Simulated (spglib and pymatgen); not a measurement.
## NbSeS in P-3m1

Space group P-3m1 (No. 164); a = b = 3.436 Å, c = 12.949 Å, α = β = 90.00°, γ = 120.00°

| atom | site | symmetry | x | y | z |
|---|---|---|---|---|---|
| Nb | 2c | 3m. | 0.0000 | 0.0000 | 0.2619 |
| Se | 2d | 3m. | 0.6667 | 0.3333 | 0.1291 |
| S | 2d | 3m. | 0.6667 | 0.3333 | 0.3784 |

### Question
List all atoms of the conventional cell.

### Answer
6 atoms, in fractional coordinates:

```tsv
atom	x	y	z
Nb	0.0000	0.0000	0.2619
Nb	0.0000	0.0000	0.7381
Se	0.3333	0.6667	0.8709
Se	0.6667	0.3333	0.1291
S	0.3333	0.6667	0.6216
S	0.6667	0.3333	0.3784
```

Coordinates from mp-1220413 of the Materials Project (computed, not measured). (spglib and pymatgen; tolerance 0.01 Å.)
